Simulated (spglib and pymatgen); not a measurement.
An unreduced description of a crystal follows.

```
Pr(CuO2)2
1.0
   -5.82120     0.00000     9.70849
    5.82120    -5.82120     0.00000
   -2.91060     2.91060     4.85424
Cu O Pr
4 8 2
Cartesian
  0.09451  -2.64460   7.28617
 -5.72669   0.26600  12.14042
  1.54981  -4.09990   4.85905
 -1.36079  -4.09990   9.71330
 -3.44403   1.55650   6.55638
 -0.53343  -4.26470   8.01596
 -5.56189   1.09337  10.44308
 -2.98089  -0.56137  10.44308
  3.16991  -4.72783   4.12926
 -0.07029  -0.56137   4.12926
 -2.18816  -1.02450   8.01596
  3.63304  -3.93510   1.70214
 -1.36079   0.26600   6.07261
 -4.27139   0.26600   8.49973
```

Q: Find the space group, the conventional cell and the occupied Wyckoff positions.

A: Tetragonal, point group 4/m, Pearson symbol tI28; the primitive cell holds 14 atoms. Sites, in one of the equivalent choices of origin:

Space group I4₁/a, origin choice 1 (No. 88); a = b = 5.8212 Å, c = 9.7085 Å, α = β = γ = 90.00°

| atom | site | symmetry | x | y | z |
|---|---|---|---|---|---|
| Pr | 4b | -4.. | 0.0000 | 0.0000 | 0.5000 |
| Cu | 8c | -1 | 0.0000 | 0.2500 | 0.1250 |
| O | 16f | 1 | 0.2783 | 0.1421 | 0.0498 |

Coordinates from mp-1101476 of the Materials Project (computed, not measured). Analysis: spglib and pymatgen, 0.01 Å.
